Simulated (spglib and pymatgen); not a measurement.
```cif
data_Sr20Tl12
_chemical_formula_sum 'Sr20 Tl12'
_space_group_name_H-M_alt 'I4/mcm'
_space_group_IT_number 140
_space_group_name_Hall '-I 4 2c'
_cell_length_a 8.99174
_cell_length_b 8.99174
_cell_length_c 15.81662
_cell_angle_alpha 90.000
_cell_angle_beta 90.000
_cell_angle_gamma 90.000
loop_
_atom_site_label
_atom_site_type_symbol
_atom_site_symmetry_multiplicity
_atom_site_Wyckoff_symbol
_atom_site_fract_x
_atom_site_fract_y
_atom_site_fract_z
_atom_site_occupancy
Sr1 Sr 4 c 0.00000 0.00000 0.00000 1
Sr2 Sr 16 l 0.17046 0.32954 0.14566 1
Tl1 Tl 4 a 0.00000 0.00000 0.25000 1
Tl2 Tl 8 h 0.37669 0.12331 0.00000 1
```

Problem. Describe the stacking of atomic layers parallel to (001) and the surface mesh of an ideal cut.

Solution. Surface mesh 8.992 Å × 8.992 Å, angle 90.0°, area 80.85 Å². The stacking repeats (up to a lateral shift) every 7.908 Å. Layers (atoms within 0.1 Å grouped), per mesh:

```json
[
 {"layer": "1", "height (Å)": "0.00", "atoms": "Sr2 Tl4", "gap to next (Å)": "2.30"},
 {"layer": "2", "height (Å)": "2.30", "atoms": "Sr4", "gap to next (Å)": "1.65"},
 {"layer": "3", "height (Å)": "3.95", "atoms": "Tl2", "gap to next (Å)": "1.65"},
 {"layer": "4", "height (Å)": "5.60", "atoms": "Sr4", "gap to next (Å)": "2.30"}
]
```

Coordinates from mp-1106120 of the Materials Project (computed, not measured). Worked out with spglib and pymatgen to 0.01 Å.
